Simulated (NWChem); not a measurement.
Isomers of C2H4F2Si, each optimised at B3LYP/6-31G* with NWChem, gas phase unless a solvent is named. Flexible species stand in one conformer each, which need not be the lowest. Pople sets run with spherical d functions. Relative energies count from the lowest isomer at each level and are electronic, without zero-point energy, on those geometries.

A: C=C(F)[SiH2]F
B: C=C[SiH](F)F
C: C(/F)(=C\F)[SiH3]
D: FC(F)=C[SiH3]

Which isomer is lowest, and do the levels agree? Levels: B3LYP/6-31G*; PBE/def2-TZVP; B3LYP/def2-TZVP; PW6B95/def2-TZVP; PBE0/def2-TZVP; TPSSh/def2-TZVP; r2SCAN/def2-TZVP.

All put B lowest.
| quantity | A | B | C | D |
|---|---|---|---|---|
| relative energy, B3LYP/6-31G* (kcal/mol) | 51.3 | 0.0 | 99.8 | 87.1 |
| relative energy, PBE/def2-TZVP (kcal/mol) | 50.8 | 0.0 | 100.1 | 87.5 |
| relative energy, B3LYP/def2-TZVP (kcal/mol) | 53.8 | 0.0 | 106.3 | 94.6 |
| relative energy, PW6B95/def2-TZVP (kcal/mol) | 54.1 | 0.0 | 106.3 | 93.7 |
| relative energy, PBE0/def2-TZVP (kcal/mol) | 53.2 | 0.0 | 104.3 | 90.9 |
| relative energy, TPSSh/def2-TZVP (kcal/mol) | 51.2 | 0.0 | 100.9 | 89.0 |
| relative energy, r2SCAN/def2-TZVP (kcal/mol) | 54.6 | 0.0 | 107.4 | 93.1 |
